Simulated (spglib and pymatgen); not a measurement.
Total pair distribution g(r) of the ideal crystal, all pairs weighted alike, broadened by a Gaussian of σ = 0.08 Å:

```
r (Å) | g(r)
      1.6 |  0.00
      1.7 | # 0.05
      1.8 | ######## 0.66
      1.9 | ########################### 2.24
      2.0 | ######################## 2.02
      2.1 | ####### 0.55
      2.2 | ### 0.27
      2.3 | ########### 0.96
      2.4 | ############# 1.07
      2.5 | ########## 0.83
      2.6 | ################## 1.53
      2.7 | ############################## 2.53
      2.8 | ########################### 2.28
      2.9 | ######## 0.69
      3.0 | ##### 0.39
      3.1 | ########### 0.97
      3.2 | ################# 1.40
      3.3 | ############### 1.25
      3.4 | ###### 0.48
      3.5 | #### 0.30
      3.6 | ### 0.23
      3.7 | ##### 0.42
      3.8 | ############## 1.15
      3.9 | ################## 1.56
      4.0 | ################ 1.37
      4.1 | ######## 0.70
      4.2 | ##### 0.41
      4.3 | ######## 0.68
      4.4 | ################ 1.32
      4.5 | ###################### 1.84
      4.6 | ##################### 1.81
      4.7 | ################ 1.31
      4.8 | ########## 0.83
      4.9 | ######## 0.68
      5.0 | ##### 0.38
      5.1 | ##### 0.46
      5.2 | ########### 0.94
      5.3 | ################ 1.37
      5.4 | ############### 1.22
      5.5 | ############# 1.10
      5.6 | ################ 1.37
      5.7 | ################# 1.41
      5.8 | ############ 1.01
      5.9 | ######## 0.67
      6.0 | ##### 0.45
```

### Question
Pick the candidate that matches the pair distribution.
A. Cr2(SO4)3, R-3, hexagonal axes (No. 148), a = b = 8.1259 Å, c = 21.9928 Å, α = β = 90.00°, γ = 120.00°
B. CaCrO3, Pnma (No. 62), a = 5.4723 Å, b = 7.5488 Å, c = 5.3334 Å, α = β = γ = 90.00°
C. CaH2O2, P2₁/c (No. 14), a = 5.3953 Å, b = 6.0390 Å, c = 5.9524 Å, α = γ = 90.00°, β = 104.64°

### Answer
B, CaCrO3, Pnma (No. 62), a = 5.4723 Å, b = 7.5488 Å, c = 5.3334 Å, α = β = γ = 90.00°

Other candidates: Cr2(SO4)3, DFT-relaxed, Materials Project mp-19361; CaH2O2, DFT-relaxed, Materials Project mp-643392.

The structure is the DFT-relaxed one (GGA, GGA+U or r2SCAN) of Materials Project entry mp-20772. (spglib and pymatgen; tolerance 0.01 Å.)
